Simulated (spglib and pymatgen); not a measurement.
An unreduced description of a crystal follows.

```
La2Rh7
1.0
    2.65245     4.59417    26.37155
   -2.65245     4.59417    26.37155
    5.30489     0.00000    26.37155
La Rh
8 28
Cartesian
  4.17195   5.23097  43.05393
  1.51953   6.76234  52.24705
 -1.13294   5.23097  35.25402
  4.17195   5.23097  46.86119
  4.17198   2.16817  33.67541
  1.51953   6.76234  48.43979
  1.51951   0.63680  12.68973
  4.17198   2.16817  29.86815
  0.19498   4.46429  32.18674
  1.51950   5.22931  41.05760
  0.19474   4.46443  27.87183
  5.49674   7.52888  67.42915
  2.84406   4.46425  32.18648
  0.19161   7.52902  45.37252
  4.17193   6.76400  54.24311
 -1.13294   5.23097  30.06119
  1.51950   3.69955  38.88459
  1.51950   3.69955  34.46445
  1.51951   3.69955  25.69881
  5.49963   2.93466  41.05734
 -1.13291   2.16817  12.49669
  1.51948   5.22899  45.37225
  1.51951   3.69955  21.27868
  1.51948   5.22899  36.74243
  4.17195   8.29372  69.60164
  4.17195   6.76432  58.55829
  2.84433   4.46443  27.87183
  5.49987   4.46429  49.92846
  2.84405   4.46425  49.92820
  5.49990   2.93485  36.74269
  1.51953   6.76234  43.24697
  2.84406   2.93485  36.74269
  1.51950   2.17015  23.55691
  1.51951   3.69955  30.04432
  4.17195   5.23097  52.05401
  0.19501   2.93485  19.00097
```

Question: Reduce this cell to its standard setting and name the space group.

Answer: Hexagonal, point group 6/mmm, Pearson symbol hP36; the primitive cell holds 36 atoms. Sites, in one of the equivalent choices of origin:

Space group P6₃/mmc (No. 194); a = 5.305 Å, b = 5.305 Å, c = 26.372 Å, α = 90.00°, β = 90.00°, γ = 120.00°

```json
[
 {"atom": "La", "site": "4f", "symmetry": "3m.", "x": "0.3333", "y": "0.6667", "z": "0.0299"},
 {"atom": "La", "site": "4f", "symmetry": "3m.", "x": "0.3333", "y": "0.6667", "z": "0.1743"},
 {"atom": "Rh", "site": "4e", "symmetry": "3m.", "x": "0.0000", "y": "0.0000", "z": "0.1676"},
 {"atom": "Rh", "site": "6h", "symmetry": "mm2", "x": "0.3330", "y": "0.1665", "z": "0.2500"},
 {"atom": "Rh", "site": "12k", "symmetry": ".m.", "x": "0.3329", "y": "0.1665", "z": "0.0864"},
 {"atom": "Rh", "site": "4f", "symmetry": "3m.", "x": "0.6667", "y": "0.3333", "z": "0.1670"},
 {"atom": "Rh", "site": "2a", "symmetry": "-3m.", "x": "0.0000", "y": "0.0000", "z": "0.0000"}
]
```

Structure: Materials Project mp-568375, relaxed with DFT. (spglib and pymatgen; tolerance 0.01 Å.)
